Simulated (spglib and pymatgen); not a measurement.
# Na₂SrV₄O₁₂: a form to analyse

Space group P4/nbm, origin choice 1 (No. 125); a = 10.7608 Å, b = 10.7608 Å, c = 5.0928 Å, α = 90.00°, β = 90.00°, γ = 90.00°

```json
[
 {"atom": "Na", "site": "4f", "symmetry": "..2/m", "x": "0.2500", "y": "0.2500", "z": "0.5000"},
 {"atom": "Sr", "site": "2b", "symmetry": "422", "x": "0.5000", "y": "0.5000", "z": "0.5000"},
 {"atom": "V", "site": "8k", "symmetry": ".2.", "x": "0.0000", "y": "0.2826", "z": "0.0000"},
 {"atom": "O", "site": "16n", "symmetry": "1", "x": "0.1966", "y": "0.0666", "z": "0.2370"},
 {"atom": "O", "site": "8m", "symmetry": "..m", "x": "0.1184", "y": "0.3816", "z": "0.1505"}
]
```

Q: With the formal charges Na +1, Sr +2, V +5, O -2, give the electrostatic site potentials and the Ewald energy per formula unit.

A: Ewald energy -871.57 eV per Na2SrV4O12 (-84093 kJ/mol). Potentials: Na (4f) -14.45 V, Sr (2b) -25.93 V, V (8k) -50.55 V, O (16n) 24.07 V, O (8m) 33.27 V (zero of potential: the cell average). This is the point-charge term alone, without repulsion, polarisation or covalency.

Structure: Materials Project mp-18975, relaxed with DFT. Analysis: spglib and pymatgen, 0.01 Å.
